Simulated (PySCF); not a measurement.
Gas-phase reaction: HNC + 2 C₂H₅ → CH₂NH + 2 C₂H₄

Energies from PySCF (xtb for GFN2), thermal terms from the rigid-rotor harmonic-oscillator model, ideal gas at 1 bar. S°(298 K) at PBE0/def2-TZVP differs from the NASA 1993 table for C₂H₅ (+9 J/mol/K); whether the harmonic model or the table's entry is off was not settled. † marks an energy on the PBE0/def2-TZVP geometry and frequencies; other levels use their own. CCSD(T) freezes the core. Open shells (unrestricted): C₂H₅ (multiplicity 2); the rest are closed-shell singlets. GFN2 has no spin-polarisation term. CH₂NH: computed as isolated molecules; such fragments, hydroxides, amides, oligomers or adducts are transient or little studied in the gas. CCSD(T) isn't extrapolated to the basis-set limit; its ΔH°(298 K) is -217.7 kJ in def2-SVP and -231.0 kJ in def2-TZVPP. The harmonic model lacks anharmonicity and excited electronic states, which grow with temperature; levels with a mode under 35 cm⁻¹ are left out. Internal rotation in C₂H₅ is treated as a harmonic vibration of one conformer, which makes the entropy rough.

ΔH° and ΔS° at 298 K: CCSD(T)/def2-SVP† -218 kJ, -53 J/K; CCSD(T)/def2-TZVPP† -231 kJ, -53 J/K; GFN2-xTB -344 kJ, -57 J/K.

With the heat capacities included, give log10 K (1 bar) at 600, 1200, 1400, 1600, 2000 K from CCSD(T)/def2-SVP†, CCSD(T)/def2-TZVPP†, GFN2-xTB.


```tsv
T (K)	CCSD(T)/def2-SVP†	CCSD(T)/def2-TZVPP†	GFN2-xTB
600	15.9	17.1	26.8
1200	6.0	6.6	11.4
1400	4.6	5.1	9.2
1600	3.5	3.9	7.5
2000	1.9	2.3	5.2
```
